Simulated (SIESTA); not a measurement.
SIESTA 5.4.2, DFT, PBE, numerical atomic orbitals DZP, PseudoDojo PBE standard norm-conserving (rewritten from UPF to PSML): CdSe, long cell, atoms displaced (from the phase in space group 186, mp-1070) (Se8Cd8), 16 atoms. Basis and mesh were picked for this test and aren't claimed converged.

```yaml
cell: 4.35, 4.35, 28.36 Å; 90, 90, 120°
distance_to_the_nearest_atom: 2.58 to 2.66 Å
task: scf
k mesh: 6×6×1
PAO.BasisSize: DZP
PAO.EnergyShift: 0.01 Ry
MeshCutoff: 300 Ry
ElectronicTemperature: 300 K
MaxSCFIterations: 200
SCF.DM.Tolerance: 0.0001
Diag.ParallelOverK: true
SolutionMethod: diagon (default)
Diag.Algorithm: Divide-and-Conquer (default)
SCF.H.Tolerance: 0.001 eV (default)
k-points: 22
basis_orbitals: 296
electrons: 288
real_space_mesh: 40×40×300
```

Settings of this run: SCF.Mixer.Method = Pulay, SCF.Mixer.Weight = 0.05, SCF.Mixer.History = 6, SCF.Mixer.Variant = stable, SCF.Mix = Hamiltonian, SCF.Mixer.Restart = 0, SCF.Mix.First = true; 2 ranks.

| iteration | FreeEng (eV) | dDmax | dHmax (eV) |
|---|---|---|---|
| 1 | -64524.388387 | 1.415162 | 13.849012 |
| 2 | -64529.843908 | 0.048687 | 11.915414 |
| 3 | -64546.173753 | 0.310947 | 2.710717 |
| 4 | -64540.984371 | 0.162268 | 11.333866 |
| 5 | -64545.246720 | 0.104868 | 5.056339 |
| 6 | -64545.254409 | 0.000398 | 5.002258 |
| 7 | -64546.311143 | 0.095547 | 2.508734 |
| 8 | -64546.322463 | 0.001042 | 2.370888 |
| 9 | -64546.401566 | 0.009856 | 0.943617 |
| 10 | -64546.415454 | 0.006407 | 0.038477 |
| 11 | -64546.415785 | 0.000585 | 0.024641 |
| 12 | -64546.415942 | 0.000547 | 0.030463 |
| 13 | -64546.415958 | 0.000119 | 0.021822 |
| 14 | -64546.416007 | 0.000445 | 0.018075 |
| 15 | -64546.416014 | 0.000152 | 0.005421 |
| 16 | -64546.416020 | 0.000178 | 0.002545 |
| 17 | -64546.416021 | 0.000043 | 0.002750 |
| 18 | -64546.416021 | 0.000057 | 0.002133 |
| 19 | -64546.416021 | 0.000024 | 0.001450 |
| 20 | -64546.416021 | 0.000047 | 0.000708 |

It converged after 20 SCF iterations.

Q: Which change of one setting makes this cycle converge in far fewer steps?

A: This is not unique; one that fits is SCF.Mixer.Weight = 0.25 (10 SCF iterations) or SCF.Mixer.Weight = 0.35 (10 SCF iterations) or SCF.Mixer.Weight = 0.15 (11 SCF iterations) or SCF.Mixer.Weight = 0.5 (11 SCF iterations), all else kept. The other changes of this size gave: SCF.Mixer.Weight = 0.02 (17). The first change moves the result by: energy equal as printed, forces (largest component) 0.22 meV/Å, pressure under 0.001 GPa. Counts are of single runs.
